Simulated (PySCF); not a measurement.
Gas-phase reaction: InH₃ + 3 HF ⇌ InF₃ + 3 H₂

Method: PySCF energies (xtb for GFN2) plus ideal-gas RRHO corrections (1 bar). † marks an energy on the PBE0/def2-TZVP geometry and frequencies; other levels use their own. CCSD(T) freezes the core. All species are closed-shell singlets. In: scalar-relativistic def2 core potential, no spin-orbit coupling. InH₃: computed as isolated molecules; such fragments, hydroxides, amides, oligomers or adducts are transient or little studied in the gas. CCSD(T) isn't extrapolated to the basis-set limit; its ΔH°(298 K) is -127.9 kJ in def2-SVP and -103.0 kJ in def2-TZVPP. The harmonic model lacks anharmonicity and excited electronic states, which grow with temperature; levels with a mode under 35 cm⁻¹ are left out.

ΔH° and ΔS° at 298 K: BLYP/def2-TZVP† -169 kJ, -49 J/K; CCSD(T)/def2-SVP† -128 kJ, -49 J/K; GFN2-xTB -238 kJ, -26 J/K; PBE0/def2-TZVP -111 kJ, -49 J/K; LDA/def2-TZVP† -95 kJ, -49 J/K; ωB97M-V/def2-TZVP† -129 kJ, -49 J/K.

### Question
With the heat capacities included, give log10 K (1 bar) at 800, 1600, 1800, 2000, 2500 K from BLYP/def2-TZVP†, CCSD(T)/def2-SVP†, GFN2-xTB, PBE0/def2-TZVP, LDA/def2-TZVP†, ωB97M-V/def2-TZVP†.

### Answer
```
T (K)  BLYP/def2-TZVP†  CCSD(T)/def2-SVP†  GFN2-xTB  PBE0/def2-TZVP  LDA/def2-TZVP†  ωB97M-V/def2-TZVP†
-----  ---------------  -----------------  --------  --------------  --------------  ------------------
800                8.9                6.2      14.7             5.1             4.1                 6.3
1600               3.8                2.4       7.3             1.9             1.4                 2.5
1800               3.2                2.0       6.5             1.5             1.1                 2.1
2000               2.8                1.7       5.9             1.3             0.9                 1.8
2500               2.0                1.1       4.7             0.8             0.5                 1.2
```
